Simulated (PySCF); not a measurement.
Gas-phase reaction: 2 OH → O₂ + H₂

Energies from PySCF, thermal terms from the rigid-rotor harmonic-oscillator model, ideal gas at 1 bar. 'Table' is the NASA 1993 thermochemical table (part measured, part estimated). † marks an energy on the PBE0/def2-TZVP geometry and frequencies; other levels use their own. MP2 and CCSD(T) freeze the core. Open shells (unrestricted): OH (multiplicity 2, electronic degeneracy 4), O₂ (multiplicity 3); the rest are closed-shell singlets. Spin-orbit splitting is ignored; it lowers the true energy and changes the entropy of OH. MP2 isn't extrapolated to the basis-set limit; its ΔH°(298 K) is -116.9 kJ in def2-SVP and -97.2 kJ in def2-TZVPP. CCSD(T) isn't extrapolated to the basis-set limit; its ΔH°(298 K) is -88.8 kJ in def2-SVP and -70.4 kJ in def2-TZVPP. The harmonic model lacks anharmonicity and excited electronic states, which grow with temperature; levels with a mode under 35 cm⁻¹ are left out. The table's entry may be an old estimate for OH (not checked at source).

| level | ΔH°(298 K), kJ | minus table | ΔG°(800 K), kJ |
|---|---|---|---|
| table | -78.7 | - | -53.5 |
| CCSD(T)/def2-SVP† | -88.8 | -10.1 | -63.0 |
| CCSD(T)/def2-TZVPP† | -70.4 | 8.3 | -44.5 |
| MP2/def2-TZVPP† | -97.2 | -18.5 | -71.4 |
| PBE/def2-SVP | -173.9 | -95.2 | -148.3 |
| PBE/def2-TZVP† | -140.9 | -62.2 | -115.0 |
| PBE0/def2-QZVP† | -82.2 | -3.5 | -56.4 |
| PBE0/def2-TZVP | -94.1 | -15.4 | -68.2 |
| ωB97X-V/def2-TZVP† | -104.0 | -25.3 | -78.1 |
